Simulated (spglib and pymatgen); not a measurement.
Space group C2/m (No. 12); a = 8.395 Å, b = 5.524 Å, c = 7.319 Å, α = 90.00°, β = 91.84°, γ = 90.00°

```csv
atom,site,symmetry,x,y,z
Na,2c,2/m,0.5000,0.5000,0.5000
Fe,2a,2/m,0.0000,0.0000,0.0000
Se,4i,m,0.3623,0.0000,0.2231
O,4i,m,0.2838,0.0000,0.4243
O,4i,m,0.2354,0.0000,0.0410
O,8j,1,0.4805,0.2477,0.2050
```

Task: Describe the stacking of atomic layers parallel to (010) and the surface mesh of an ideal cut.

Result: Surface mesh 7.319 Å × 8.395 Å, angle 91.8°, area 61.41 Å². The stacking repeats (up to a lateral shift) every 2.762 Å. Layers (atoms within 0.1 Å grouped), per mesh:

| layer | height (Å) | atoms | gap to next (Å) |
|---|---|---|---|
| 1 | 0.01 | O4 | 1.38 |
| 2 | 1.39 | Fe Na O4 Se2 | 1.38 |

Coordinates from mp-561519 of the Materials Project (computed, not measured). By spglib and pymatgen, symprec 0.01 Å.
